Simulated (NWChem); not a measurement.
```csv
,SMILES,formula,geometry optimised at
A,[NH2][Mg][F],MgNH2F,PBE0/def2-SVP
B,[OH][Al]([NH2])[CH3],CH6AlNO,PBE0/def2-SVP
C,[NH2][Mg][I],MgNH2I,PBE0/def2-SVP
D,CB(N)O,CH6BNO,PBE0/def2-SVP
```

Question: Rank by static isotropic polarisability, lowest first, as NWChem gives it at PBE0/def2-SVPD; def2 core potentials past Kr. Flexible species stand in one conformer each, which need not be the lowest.

Answer: A (30.3 bohr³), D (41.0 bohr³), B (50.8 bohr³), C (70.5 bohr³)
